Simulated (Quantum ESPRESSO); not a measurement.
## Quantum ESPRESSO run on Nb (Im-3m, 1 atom in the cell): self-consistent single point

Method of the run: PBE, SSSP 1.1.2 efficiency (PBE) pseudopotentials (plane waves; Quantum ESPRESSO).

Input:

```fortran
&CONTROL
 calculation = 'scf',
 prefix = 'nb',
 outdir = './out',
 pseudo_dir = './',
 verbosity = 'high',
 tprnfor = .true.,
 tstress = .true.,
/
&SYSTEM
 ibrav = 3,
 celldm(1) = 6.2672766923,
 nat = 1,
 ntyp = 1,
 ecutwfc = 50,
 ecutrho = 400,
 occupations = 'smearing',
 smearing = 'fd',
 degauss = 0.0073499,
/
&ELECTRONS
 conv_thr = 1.0d-9,
/
ATOMIC_SPECIES
Nb    92.9064  Nb.pbe-spn-kjpaw_psl.0.3.0.UPF
ATOMIC_POSITIONS {crystal}
Nb    0.0000000000    0.0000000000    0.0000000000
K_POINTS {automatic}
14 14 14  0 0 0
```

The program printed (abridged):

```
     file Nb.pbe-spn-kjpaw_psl.0.3.0.UPF: wavefunction(s)  4S 4P renormalized
     G-vector sticks info
     --------------------
     sticks:   dense  smooth     PW     G-vecs:    dense   smooth      PW
     Sum         887     449    139                16487     5895    1061

     bravais-lattice index     =            3
     lattice parameter (alat)  =       6.2673  a.u.
     unit-cell volume          =     123.0854 (a.u.)^3
     number of atoms/cell      =            1
     number of atomic types    =            1
     number of electrons       =        13.00
     number of Kohn-Sham states=           11
     kinetic-energy cutoff     =      50.0000  Ry
     charge density cutoff     =     400.0000  Ry
     scf convergence threshold =      1.0E-09
     mixing beta               =       0.7000
     number of iterations used =            8  plain     mixing
     Exchange-correlation= SLA  PW   PBX  PBC
                           (   1   4   3   4   0   0   0)

     crystal axes: (cart. coord. in units of alat)
               a(1) = (   0.500000   0.500000   0.500000 )
               a(2) = (  -0.500000   0.500000   0.500000 )
               a(3) = (  -0.500000  -0.500000   0.500000 )

     reciprocal axes: (cart. coord. in units 2 pi/alat)
               b(1) = (  1.000000  0.000000  1.000000 )
               b(2) = ( -1.000000  1.000000  0.000000 )
               b(3) = (  0.000000 -1.000000  1.000000 )

     ./Nb.pbe-spn-kjpaw_psl.0.3.0.UPF
     Pseudo is Projector augmented-wave + core cor, Zval = 13.0
     Shape of augmentation charge: PSQ
     Using radial grid of 1227 points,  6 beta functions with:
     Q(r) pseudized with 0 coefficients

     atomic species   valence    mass     pseudopotential
     Nb               13.00    92.90640     Nb( 1.00)

     48 Sym. Ops., with inversion, found

     point group O_h (m-3m)
     there are 10 classes
   Cartesian axes

     site n.     atom                  positions (alat units)
         1        Nb     tau(   1) = (   0.0000000   0.0000000   0.0000000  )

   Crystallographic axes

     site n.     atom                  positions (cryst. coord.)
         1        Nb     tau(   1) = (  0.0000000  0.0000000  0.0000000  )

     number of k points=   104  Fermi-Dirac smearing, width (Ry)=  0.0073
                       cart. coord. in units 2pi/alat
        k(    1) = (   0.0000000   0.0000000   0.0000000), wk =   0.0007289
        k(    2) = (   0.0000000  -0.0714286   0.0714286), wk =   0.0087464
        k(    3) = (   0.0000000  -0.1428571   0.1428571), wk =   0.0087464
   [... 101 lines left out ...]

     Dense  grid:    16487 G-vectors     FFT dimensions: (  36,  36,  36)

     Smooth grid:     5895 G-vectors     FFT dimensions: (  25,  25,  25)

     Initial potential from superposition of free atoms

     starting charge      12.9979, renormalised to      13.0000

     Self-consistent Calculation

     iteration #  1     ecut=    50.00 Ry     beta= 0.70
     Davidson diagonalization with overlap

---- Real-time Memory Report at c_bands before calling an iterative solver
            94 MiB given to the printing process from OS
            32 MiB allocation reported by mallinfo(arena+hblkhd)
------------------
     ethr =  1.00E-02,  avg # of iterations =  3.4

     Threshold (ethr) on eigenvalues was too large:
     Diagonalizing with lowered threshold

     Davidson diagonalization with overlap

---- Real-time Memory Report at c_bands before calling an iterative solver
           109 MiB given to the printing process from OS
            36 MiB allocation reported by mallinfo(arena+hblkhd)
------------------
     ethr =  6.76E-04,  avg # of iterations =  1.1

     total energy              =    -334.24699769 Ry
     estimated scf accuracy    <       0.09101704 Ry

     iteration #  2     ecut=    50.00 Ry     beta= 0.70
     Davidson diagonalization with overlap

---- Real-time Memory Report at c_bands before calling an iterative solver
           110 MiB given to the printing process from OS
            37 MiB allocation reported by mallinfo(arena+hblkhd)
------------------
     ethr =  7.00E-04,  avg # of iterations =  2.0

     total energy              =    -334.26756618 Ry
     estimated scf accuracy    <       0.00595711 Ry

     iteration #  3     ecut=    50.00 Ry     beta= 0.70
     Davidson diagonalization with overlap

---- Real-time Memory Report at c_bands before calling an iterative solver
           110 MiB given to the printing process from OS
            37 MiB allocation reported by mallinfo(arena+hblkhd)
------------------
     ethr =  4.58E-05,  avg # of iterations =  2.5

     total energy              =    -334.26881641 Ry
     estimated scf accuracy    <       0.00019765 Ry

   [... 4 blocks of this kind left out ...]

     iteration #  8     ecut=    50.00 Ry     beta= 0.70
     Davidson diagonalization with overlap

---- Real-time Memory Report at c_bands before calling an iterative solver
           112 MiB given to the printing process from OS
            38 MiB allocation reported by mallinfo(arena+hblkhd)
------------------
     ethr =  2.64E-11,  avg # of iterations =  2.7

     total energy              =    -334.26883433 Ry
     estimated scf accuracy    <          1.4E-09 Ry

     iteration #  9     ecut=    50.00 Ry     beta= 0.70
     Davidson diagonalization with overlap

---- Real-time Memory Report at c_bands before calling an iterative solver
           112 MiB given to the printing process from OS
            38 MiB allocation reported by mallinfo(arena+hblkhd)
------------------
     ethr =  1.10E-11,  avg # of iterations =  2.0

     End of self-consistent calculation

          k = 0.0000 0.0000 0.0000 (   683 PWs)   bands (ev):

   -36.6801 -12.0175 -12.0175 -12.0175  11.8014  18.0620  18.0620  18.0620
    20.9311  20.9311  32.0316

     occupation numbers
     1.0000   1.0000   1.0000   1.0000   1.0000   0.0307   0.0307   0.0307
     0.0000   0.0000   0.0000

          k = 0.0000-0.0714 0.0714 (   712 PWs)   bands (ev):

   -36.6688 -12.0873 -12.0388 -12.0182  12.0080  17.9353  18.0308  18.2604
    20.7419  20.9322  32.4832

     occupation numbers
     1.0000   1.0000   1.0000   1.0000   1.0000   0.1011   0.0415   0.0043
     0.0000   0.0000   0.0000

   [... 102 blocks of this kind left out ...]

     the Fermi energy is    17.7168 ev

!    total energy              =    -334.26883433 Ry
     estimated scf accuracy    <          2.4E-11 Ry
     smearing contrib. (-TS)   =      -0.00377398 Ry
     internal energy E=F+TS    =    -334.26506035 Ry

     The total energy is F=E-TS. E is the sum of the following terms:
     one-electron contribution =     -13.86382149 Ry
     hartree contribution      =      15.14448273 Ry
     xc contribution           =     -28.92268360 Ry
     ewald contribution        =     -98.13360462 Ry
     one-center paw contrib.   =    -208.48943337 Ry
      -> PAW hartree energy AE =      69.30107368 Ry
      -> PAW hartree energy PS =     -68.92917832 Ry
      -> PAW xc energy AE      =    -235.95555229 Ry
      -> PAW xc energy PS      =      27.09422356 Ry
      -> total E_H with PAW    =      15.51637809 Ry
      -> total E_XC with PAW   =    -237.78401233 Ry

     convergence has been achieved in   9 iterations

     Forces acting on atoms (cartesian axes, Ry/au):

     atom    1 type  1   force =     0.00000000    0.00000000    0.00000000

     Total force =     0.000000     Total SCF correction =     0.000000

          total   stress  (Ry/bohr**3)                   (kbar)     P=       -7.67
  -0.00005215   0.00000000  -0.00000000           -7.67        0.00       -0.00
   0.00000000  -0.00005215   0.00000000            0.00       -7.67        0.00
  -0.00000000   0.00000000  -0.00005215           -0.00        0.00       -7.67

   JOB DONE.
```

The run converged in 9 iterations.

The starting cell has typed, rounded lattice constants, without a prior relaxation at this level. Its lattice was rescaled by up to half a per cent. Spin polarisation is off.
